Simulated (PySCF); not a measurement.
Gas-phase reaction: AlHCl2 + C4H10 (isobutane) = AlH(CH3)2 + 2 CH2Cl

Computed with PySCF and rigid-rotor harmonic-oscillator thermochemistry at 1 bar. † marks an energy on the PBE0/def2-TZVP geometry and frequencies; other levels use their own. MP2 and CCSD(T) freeze the core. 6-31G* has spherical d functions here. Open shells (unrestricted): CH2Cl (multiplicity 2); the rest are closed-shell singlets. B3LYP is the form with VWN-RPA correlation. Methyl groups turn as free rotors in AlH(CH3)2. AlHCl2, AlH(CH3)2, CH2Cl: computed as isolated molecules; such fragments, hydroxides, amides, oligomers or adducts are transient or little studied in the gas. MP2 isn't extrapolated to the basis-set limit; its ΔH°(298 K) is 782.7 kJ in def2-SVP and 752.9 kJ in def2-TZVPP. CCSD(T) isn't extrapolated to the basis-set limit. The harmonic model lacks anharmonicity and excited electronic states, which grow with temperature; levels with a mode under 35 cm⁻¹ are left out. Internal rotation in C4H10 (isobutane) is treated as a harmonic vibration of one conformer, which makes the entropy rough. Warning, point group unlike the PBE0 one: CH2Cl (B3LYP/6-31G*).

ΔH° and ΔS° at 298 K: B3LYP/6-31G* 703 kJ, 241 J/K; CCSD(T)/def2-SVP† 756 kJ, 222 J/K; MP2/def2-SVP† 783 kJ, 222 J/K; PBE/def2-TZVP† 676 kJ, 222 J/K; r2SCAN/def2-TZVP† 682 kJ, 222 J/K.

Q: With the heat capacities included, give log10 K (1 bar) at 600, 800, 1000, 1200, 1400 K from B3LYP/6-31G*, CCSD(T)/def2-SVP†, MP2/def2-SVP†, PBE/def2-TZVP†, r2SCAN/def2-TZVP†.

A: 
```tsv
T (K)	B3LYP/6-31G*	CCSD(T)/def2-SVP†	MP2/def2-SVP†	PBE/def2-TZVP†	r2SCAN/def2-TZVP†
600	-48.4	-54.0	-56.3	-47.1	-47.6
800	-33.0	-37.5	-39.2	-32.2	-32.6
1000	-23.8	-27.6	-28.9	-23.4	-23.7
1200	-17.7	-21.0	-22.1	-17.5	-17.7
1400	-13.3	-16.3	-17.3	-13.3	-13.5
```
